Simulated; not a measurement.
Step by step: energy of one form of SrHfO3 over another

Subject: the energy of one form of SrHfO3 over another. The value is E(A) − E(B), in meV per atom.

A: SrHfO3 (R-3c), 10 atoms in the cell; this is a structure built by hand that this text hasn't matched to a measured one.
```yaml
crystal:
  lattice:
    - [-2.91987, 5.05737, 0.00000]
    - [-5.83974, 0.00000, 0.00000]
    - [-2.91987, 1.68579, 4.74296]
  atoms:
    - { symbol: Sr, position: [0.26018, 0.26018, 0.21946] }
    - { symbol: Sr, position: [0.76018, 0.76018, 0.71946] }
    - { symbol: Hf, position: [0.01008, 0.01008, 0.96976] }
    - { symbol: Hf, position: [0.51008, 0.51008, 0.46976] }
    - { symbol: O, position: [0.32463, 0.19545, 0.71997] }
    - { symbol: O, position: [0.19545, 0.75995, 0.71997] }
    - { symbol: O, position: [0.75995, 0.32463, 0.71997] }
    - { symbol: O, position: [0.25995, 0.69545, 0.21997] }
    - { symbol: O, position: [0.69545, 0.82463, 0.21997] }
    - { symbol: O, position: [0.82463, 0.25995, 0.21997] }
```

B: SrHfO3 (P4mm), 5 atoms in the cell.
```
CELL_PARAMETERS angstrom
      4.14562     0.00000     0.00000
      0.00000     4.14562     0.00000
      0.00000     0.00000     4.17235
ATOMIC_POSITIONS crystal
  Sr 0.50000 0.50000 0.53113
  Hf 0.00000 0.00000 0.99605
  O  0.50000 0.00000 0.96651
  O  0.00000 0.50000 0.96651
  O  0.00000 0.00000 0.48381
```

Method: PAW, neutral cells at 0 K with nuclei at rest, on structures from PBE. The program runs with its default PAW set. Other levels take these structures. The lattices are those relaxed with PBE, so at other levels the solids can be strained. The PAW files were made for PBE and serve at the other functionals too. Space groups of crystals are read within 0.01 Å. The runs are scalar-relativistic, without spin-orbit coupling. No phonons were computed, so the higher form may be unstable once its symmetry is let go.

Total energies of the cells in eV, at zero smearing width. They compare only within one column; the weights balance every element.

| cell | atoms | weight | LDA |
|---|---|---|---|
| A: SrHfO3 (R-3c) | 10 | +1 | -41193.22864 |
| B: SrHfO3 (P4mm) | 5 | −2 | -20596.39532 |

LDA: (-41193.22864) − 2 × (-20596.39532) = -0.438 eV; dividing by 10 atoms gives -44 meV/atom.

What follows from the LDA value: Against the thermal energy at 300 K, k_BT = 25.9 meV, the difference of 43.8 meV per atom is 1.7 k_BT. To turn the order at 1000 K, where k_BT = 86.2 meV, the higher one would need 0.51 k_B per atom more entropy.
